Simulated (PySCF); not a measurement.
Gas-phase reaction: 2 WCl₆ + 3 O₂ → 2 WOCl₄ + 4 ClO

Energies from PySCF, thermal terms from the rigid-rotor harmonic-oscillator model, ideal gas at 1 bar. † marks an energy on the PBE0/def2-TZVP geometry and frequencies; other levels use their own. Open shells (unrestricted): O₂ (multiplicity 3), ClO (multiplicity 2, electronic degeneracy 4); the rest are closed-shell singlets. Spin-orbit splitting is ignored; it lowers the true energy and changes the entropy of ClO. W: scalar-relativistic def2 core potential, no spin-orbit coupling. The harmonic model lacks anharmonicity and excited electronic states, which grow with temperature; levels with a mode under 35 cm⁻¹ are left out. Soft modes under 120 cm⁻¹ make the harmonic entropy rough for WCl₆, WOCl₄.

ΔH° and ΔS° at 298 K: BLYP/def2-TZVP† 165 kJ, 231 J/K; M06-2X/def2-TZVP† 198 kJ, 231 J/K; PBE/def2-SVP 403 kJ, 235 J/K; PBE/def2-TZVP† 232 kJ, 231 J/K; PBE0/def2-QZVP† 224 kJ, 231 J/K.

Question: With the heat capacities included, give log10 K (1 bar) at 500, 600, 1000, 1600, 2500 K from BLYP/def2-TZVP†, M06-2X/def2-TZVP†, PBE/def2-SVP, PBE/def2-TZVP†, PBE0/def2-QZVP†.

Answer: 
| T (K) | BLYP/def2-TZVP† | M06-2X/def2-TZVP† | PBE/def2-SVP | PBE/def2-TZVP† | PBE0/def2-QZVP† |
|---|---|---|---|---|---|
| 500 | -5.3 | -8.8 | -29.9 | -12.3 | -11.5 |
| 600 | -2.5 | -5.4 | -23.0 | -8.3 | -7.6 |
| 1000 | 3.0 | 1.3 | -9.1 | -0.5 | 0.0 |
| 1600 | 6.1 | 5.0 | -1.4 | 3.9 | 4.1 |
| 2500 | 7.8 | 7.1 | 3.1 | 6.4 | 6.6 |
